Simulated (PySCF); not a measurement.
Gas-phase reaction: 2 SnF3 + 3 H2 = 2 SnH2F2 + 2 HF

Energies from PySCF, thermal terms from the rigid-rotor harmonic-oscillator model, ideal gas at 1 bar. † marks an energy on the PBE0/def2-TZVP geometry and frequencies. CCSD(T) freezes the core. Open shells (unrestricted): SnF3 (multiplicity 2); the rest are closed-shell singlets. Sn: scalar-relativistic def2 core potential, no spin-orbit coupling. SnF3, SnH2F2: computed as isolated molecules; such fragments, hydroxides, amides, oligomers or adducts are transient or little studied in the gas. CCSD(T) isn't extrapolated to the basis-set limit.

LDA/def2-TZVP† gives ΔH°(298 K) = -117 kJ.

What do BLYP/def2-TZVP†, CCSD(T)/def2-SVP†, r2SCAN/def2-TZVP† give?

BLYP/def2-TZVP†: -7 kJ; CCSD(T)/def2-SVP†: -125 kJ; r2SCAN/def2-TZVP†: -42 kJ. For scale, ΔH°(298 K) is -117 kJ at this level, -89 kJ at ωB97M-V/def2-TZVP†, and runs from -129 to -7 kJ over the 17 levels computed.
